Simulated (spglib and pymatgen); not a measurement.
**Ca₂FeIrO₆ in P2₁/c**

Space group P2₁/c (No. 14); a = 9.4577 Å, b = 5.5864 Å, c = 9.4660 Å, α = γ = 90.00°, β = 110.06°

```tsv
atom	site	symmetry	x	y	z
Ca	4e	1	0.1181	0.5537	0.3690
Ca	4e	1	0.3824	0.4443	0.1312
Fe	2b	-1	0.5000	0.5000	0.5000
Fe	2c	-1	0.0000	0.0000	0.5000
Ir	4e	1	0.2502	0.0000	0.2508
O	4e	1	0.3275	0.0278	0.0794
O	4e	1	0.8292	0.4750	0.0813
O	4e	1	0.0804	0.7972	0.1254
O	4e	1	0.4226	0.2000	0.3749
O	4e	1	0.1268	0.2907	0.1744
O	4e	1	0.6272	0.2050	0.1764
```

### Question
Do the factor-group analysis of the Γ-point phonons.

### Answer
Point group 2/m, 40 atoms in the primitive cell, 120 modes. Γ = 27Ag + 27Bg + 33Au + 33Bu. Acoustic: Au + 2Bu. IR active: 32Au + 31Bu. Raman active: 27Ag + 27Bg. Silent: none. (Labels as in phonopy's character tables, standard setting.)

The structure is the DFT-relaxed one (GGA, GGA+U or r2SCAN) of Materials Project entry mp-1306506. Analysis: spglib and pymatgen, 0.01 Å.
